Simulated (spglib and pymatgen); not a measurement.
```cif
data_Rh8Zn44
_chemical_formula_sum 'Zn44 Rh8'
_space_group_name_H-M_alt 'I-43m'
_space_group_IT_number 217
_space_group_name_Hall 'I -4 2 3'
_cell_length_a 8.99935
_cell_length_b 8.99935
_cell_length_c 8.99935
_cell_angle_alpha 90.000
_cell_angle_beta 90.000
_cell_angle_gamma 90.000
loop_
_atom_site_label
_atom_site_type_symbol
_atom_site_symmetry_multiplicity
_atom_site_Wyckoff_symbol
_atom_site_fract_x
_atom_site_fract_y
_atom_site_fract_z
_atom_site_occupancy
Zn1 Zn 8 c 0.10674 0.10674 0.10674 1
Zn2 Zn 24 g 0.04156 0.30948 0.30948 1
Zn3 Zn 12 e 0.00000 0.00000 0.35576 1
Rh1 Rh 8 c 0.32752 0.32752 0.32752 1
```

**Question.** Do the factor-group analysis of the Γ-point phonons.

**Answer.** Point group -43m, 26 atoms in the primitive cell, 78 modes. Γ = 5A1 + A2 + 6E + 8T1 + 12T2. Acoustic: T2. IR active: 11T2. Raman active: 5A1 + 6E + 11T2. Silent: A2 + 8T1. (Labels as in phonopy's character tables, standard setting.)

**Question.** State what symmetry allows for the dielectric, piezoelectric and elastic tensors.

**Answer.** 
| Quantity | Result |
|---|---|
| Point group | -43m |
| Centre of inversion | no |
| Chiral (Sohncke) group | no |
| Spontaneous polarisation | forbidden |
| Dielectric tensor | 1 independent; non-zero ε11, ε22, ε33 |
| Piezoelectric tensor | 1 independent; non-zero d14, d25, d36 |
| Elastic tensor | 3 independent; non-zero C11, C12, C13, C22, C23, C33, C44, C55, C66 |

(Cartesian frame: a along x, b in the xy plane; Voigt indices.)

Coordinates from mp-13448 of the Materials Project (computed, not measured). By spglib and pymatgen, symprec 0.01 Å.
